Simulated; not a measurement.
Input and output of a self-consistent single point for MgAg2Sb2O6 (P1, 11 atoms in the cell) (unnamed code)

Computed with PBEsol, default PAW files made with PBE (plane waves; the unnamed code).

Input:

Input for the unnamed code:
```yaml
# MgAg2(SbO3)2
crystal:
  lattice:
    - [2.81129500, 1.62310200, 5.97326000]
    - [-2.81129500, 1.62310200, 5.97326000]
    - [0.00000000, -3.24620400, 5.97326000]
  atoms:
    - { symbol: Mg, position_ang: [0.04274012, 0.02498116, 8.90977435] }
    - { symbol: Ag, position_ang: [-0.03900672, 0.08995394, 6.06600083] }
    - { symbol: Ag, position_ang: [0.03204033, -0.10686990, 11.87660896] }
    - { symbol: Sb, position_ang: [0.10500187, -0.08743650, 2.60409048] }
    - { symbol: Sb, position_ang: [0.05871108, -0.03290352, 15.09730116] }
    - { symbol: O, position_ang: [0.79772745, 1.69124307, 8.00892909] }
    - { symbol: O, position_ang: [-0.86858051, -1.75368218, 10.10321975] }
    - { symbol: O, position_ang: [-1.88367167, -0.08588644, 7.90211525] }
    - { symbol: O, position_ang: [1.78972381, 0.21765960, 10.00067680] }
    - { symbol: O, position_ang: [1.03827871, -1.58666661, 7.92974158] }
    - { symbol: O, position_ang: [-1.07297009, 1.62960739, 10.06033174] }
basis:
  ecutwfc: 420.0
kpoints:
  mp_grid: { grid: [4, 4, 4] }
hamiltonian:
  xc: pbesol
  pseudopotentials: { kind: paw }
scf:
  occupations: { method: gaussian, width: 0.136 }
output:
  forces: true
  eigenvalues: true
  stress: true
```

Log, with long lists cut:

```
WARN dft: RAYON_NUM_THREADS=1 ignored (pool sized by the plan → 1); use --threads N
Pseudopotentials: kind: paw
Pseudopotential: Mg, paw, valence charge 10
Pseudopotential: Ag, paw, valence charge 19
Pseudopotential: Sb, paw, valence charge 15
Pseudopotential: O, paw, valence charge 6
Crystal: 11 atoms, lattice volume = 163.537 Å³
Basis set: ecut = 420 eV, 3223 PW (Γ), exchange–correlation on 96×96×96 points (8 copies of the dense FFT grid, shifted against one another)
Bands: 69, of which v1, the nominal top of the filled ones, is band 57 counted from 1 (56 counted from 0)
Symmetry: 1 space group operations
Space group: P1 (ITA 1), of the structure as read, at distance tolerance 5.5e-5 Å
k-points: 36 of 64 (time reversal used)
PAW frozen core: Mg, regenerated for the run's functional, and the local potential with it
PAW frozen core: Ag, regenerated for the run's functional, and the local potential with it
PAW frozen core: Sb, regenerated for the run's functional, and the local potential with it
PAW frozen core: O, regenerated for the run's functional, and the local potential with it
Initial density: superposition of atomic densities (neutral atoms: chi_scale 0, normalization atom), corrected by the library's trained network
Initial wavefunctions: pseudopotential atomic-orbital guess
Eigensolver: davidson
Functional: x = pbesol(κ = 0.804, μ = 0.12345679012345678), c = pbesol(β = 0.046)
SCF iter   1: F=—  HF=-33133.381753 eV  |F-HF|=—  |Δ(HF+E_count)|=         —  Δρ=1.42e-2  dr2=3.07e-1  ethr=1.77e-3  ⟨swp⟩=5.5  Hψ=9326  notcnv=0  defer=50
all-band conjugate gradients solve this SCF's bands
preconditioner: auto → LDOS
SCF iter   2: F=—  HF=-33133.345369 eV  |F-HF|=—  |Δ(HF+E_count)|=   3.64e-2  Δρ=9.86e-3  dr2=1.03e-1  ethr=2.69e-4  ⟨swp⟩=2.0  Hψ=4704  notcnv=0  defer=228
SCF iter   3: F=—  HF=-33133.313520 eV  |F-HF|=—  |Δ(HF+E_count)|=   3.18e-2  Δρ=2.37e-3  dr2=9.53e-3  ethr=9.07e-5  ⟨swp⟩=2.0  Hψ=4284  notcnv=0  defer=228
SCF iter   4: F=—  HF=-33133.311603 eV  |F-HF|=—  |Δ(HF+E_count)|=   1.92e-3  Δρ=1.00e-3  dr2=1.77e-3  ethr=8.36e-6  ⟨swp⟩=2.0  Hψ=4168  notcnv=0  defer=228
SCF iter   5: F=—  HF=-33133.311196 eV  |F-HF|=—  |Δ(HF+E_count)|=   4.07e-4  Δρ=3.02e-4  dr2=1.47e-4  ethr=1.55e-6  ⟨swp⟩=2.0  Hψ=3236  notcnv=0  defer=228
SCF iter   6: F=—  HF=-33133.311165 eV  |F-HF|=—  |Δ(HF+E_count)|=   3.08e-5  Δρ=1.11e-4  dr2=2.03e-5  ethr=1.29e-7  ⟨swp⟩=2.0  Hψ=3882  notcnv=0  defer=228
SCF iter   7: F=—  HF=-33133.311258 eV  |F-HF|=—  |Δ(HF+E_count)|=   9.23e-5  Δρ=3.88e-5  dr2=2.52e-6  ethr=1.78e-8  ⟨swp⟩=2.0  Hψ=4009  notcnv=0  defer=226
SCF iter   8: F=—  HF=-33133.311257 eV  |F-HF|=—  |Δ(HF+E_count)|=   4.55e-7  Δρ=1.33e-5  dr2=2.83e-7  ethr=2.21e-9  ⟨swp⟩=2.0  Hψ=3893  notcnv=0  defer=226
SCF iter   9: F=-33133.311257 eV  HF=-33133.311257 eV  |F-HF|=3.42e-8  |Δ(HF+E_count)|=   2.55e-8  Δρ=5.24e-6  dr2=4.70e-8  ethr=8.77e-11  ⟨swp⟩=10.2  Hψ=11519  notcnv=0
SCF 1 converged in 9 iterations: F = -33133.311257 eV  dr2 = 4.70e-8
SCF converged after 9 iterations
Free energy (F): -33133.311257 eV
Harris-Foulkes:  -33133.311257 eV  (|F-HF|=3.42e-8)
Internal energy: -33133.279636 eV  (E = F + TS)
E sigma→0 (E₀):  -33133.295447 eV
Entropy (-TS):   -0.031621 eV (-2.875 meV/atom)
Fermi energy:    9.861429 eV
--- Per-component energies (eV) ---
  E_band       = -1390.193414
  E_kinetic    = 2590.315595
  E_local      = -12799.252035  (includes V_loc(G=0)·N_el)
  E_nonlocal   = 1293.486119
  E_hartree    = 5422.932024
  E_xc         = -1102.530402
  E_vxc        = -1252.690428  (∫ρ·V_xc dr)
  E_paw        = -17873.438781  (= ΣΔE_a)
  E_vpaw       = -2067.934625  (= ΣTr[D̂ρ^β])
  E_aug_tail   = 0.014771  (compensation charges beyond the density's cutoff)
  E_ewald      = -10666.386709
  E_core_change = 1.579782  (= ΣΔE_core)
  E_smearing   = -0.031621  (= −TS)
  E_closure    = 0.000000  (closes the sum)
  Σ components = -33133.311257   (vs F -33133.311257, Δ=0.00e0)
--- Forces (eV/Å), atoms counted from 1 ---
  atom   1  Mg    -0.05545978    -0.52138013     0.88469580
  atom   2  Ag    -0.03005534    -0.00975331    -0.69601376
  atom   3  Ag    -0.02186872    -0.08530599    -0.22766802
  atom   4  Sb    -1.51644206     1.86855480     2.63490086
  atom   5  Sb    -0.61347584     0.09830683     1.63629183
  atom   6  O     -0.26956394     0.29352739    -1.16764164
  atom   7  O     -0.51273051     0.48807024    -0.77835424
  atom   8  O      1.22303711    -1.83149737    -0.73638699
  atom   9  O      1.09918878    -0.82477979    -0.33575096
  atom  10  O      0.70568410     0.41126206    -0.37971695
  atom  11  O     -0.00833179     0.11298095    -0.83443391
  max |Σ_I F_I| component: 7.80e-5 eV/Å
--- Stress (GPa, compression-positive) ---
       -4.645997      -1.091593      -0.543152
       -1.091595      -1.202070       0.652397
       -0.543152       0.652397      -5.220590
  P = ⅓ Tr σ = -3.6896 GPa (-36.896 kbar)
  The stress holds the Pulay correction. Without it, at fixed plane waves, as pw.x and ABINIT print it: P = -4.1960 GPa
--- Band table (eV; the first three rows and the last of 36) ---
  k-point 0: bands = ["-81.1161", "-81.1087", "-64.9509", "-44.6875", "-44.6789", "-44.6652", "-44.6631", "-44.6540", "-44.6493", "-31.9223", "-31.8982", "-31.8891", "-20.6279", "-20.5865", "-20.5651", "-20.5361", "-20.5148", "-20.4376", "-20.3553", [...]
  k-point 1: bands = ["-81.1160", "-81.1088", "-64.9509", "-44.6861", "-44.6789", "-44.6654", "-44.6633", "-44.6564", "-44.6479", "-31.9223", "-31.8982", "-31.8891", "-20.6306", "-20.5898", "-20.5662", "-20.5360", "-20.5168", "-20.4318", "-20.3512", [...]
  k-point 2: bands = ["-81.1160", "-81.1088", "-64.9509", "-44.6845", "-44.6790", "-44.6654", "-44.6638", "-44.6584", "-44.6469", "-31.9223", "-31.8982", "-31.8891", "-20.6333", "-20.5930", "-20.5668", "-20.5361", "-20.5185", "-20.4264", "-20.3474", [...]
  k-point 35: bands = ["-81.1161", "-81.1087", "-64.9509", "-44.6875", "-44.6789", "-44.6652", "-44.6631", "-44.6540", "-44.6493", "-31.9223", "-31.8982", "-31.8891", "-20.6278", "-20.5865", "-20.5651", "-20.5360", "-20.5148", "-20.4376", [...]
```

The run converged in 9 iterations.

The starting cell comes from a database of computed structures (which also holds hypothetical and non-ambient phases and stackings), without a prior relaxation at this level. Its atoms were displaced at random from the sites of space group no. 148. Spin-orbit coupling is off. With a pressure of about -4 GPa the cell is away from its equilibrium volume at this level. Forces in this geometry exceed 1 eV/Å. The unnamed code's pressure includes its estimate of the finite-basis (Pulay) stress. Without the estimate this run gives -4.20 GPa. The run gives no clean gap (levels at the Fermi energy touch, overlap or are partly filled at this smearing), which alone does not show that the compound is a metal.

Cost on one core of a shared machine: roughly 40 s.
